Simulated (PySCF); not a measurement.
Gas-phase reaction: 2 SiO2 ⇌ Si2O2 + O2

Computed with PySCF and rigid-rotor harmonic-oscillator thermochemistry at 1 bar. † marks an energy on the PBE0/def2-TZVP geometry and frequencies; other levels use their own. MP2 freezes the core. 6-31G* has spherical d functions here. Open shells (unrestricted): O2 (multiplicity 3); the rest are closed-shell singlets. B3LYP is the form with VWN-RPA correlation. Si2O2: computed as isolated molecules; such fragments, hydroxides, amides, oligomers or adducts are transient or little studied in the gas. MP2 isn't extrapolated to the basis-set limit; its ΔH°(298 K) is 134.9 kJ in def2-SVP and 200.2 kJ in def2-TZVPP. The harmonic model lacks anharmonicity and excited electronic states, which grow with temperature; levels with a mode under 35 cm⁻¹ are left out.

ΔH° and ΔS° at 298 K: B3LYP/6-31G* 46 kJ, 12 J/K; BLYP/def2-TZVP† 158 kJ, 13 J/K; HF/6-31G* -91 kJ, 14 J/K; M06-2X/def2-TZVP† 77 kJ, 13 J/K; MP2/def2-SVP† 135 kJ, 13 J/K; PBE/def2-TZVP† 129 kJ, 13 J/K.

Problem. With the heat capacities included, give log10 K (1 bar) at 600, 1000, 1200, 1400, 1800 K from B3LYP/6-31G*, BLYP/def2-TZVP†, HF/6-31G*, M06-2X/def2-TZVP†, MP2/def2-SVP†, PBE/def2-TZVP†.

Solution. 
```
T (K)  B3LYP/6-31G*  BLYP/def2-TZVP†  HF/6-31G*  M06-2X/def2-TZVP†  MP2/def2-SVP†  PBE/def2-TZVP†
-----  ------------  ---------------  ---------  -----------------  -------------  --------------
600            -3.4            -13.1        8.7               -6.1          -11.1           -10.6
1000           -1.8             -7.6        5.4               -3.4           -6.4            -6.1
1200           -1.4             -6.3        4.6               -2.7           -5.3            -5.0
1400           -1.2             -5.3        4.0               -2.3           -4.4            -4.2
1800           -0.8             -4.0        3.3               -1.7           -3.3            -3.2
```
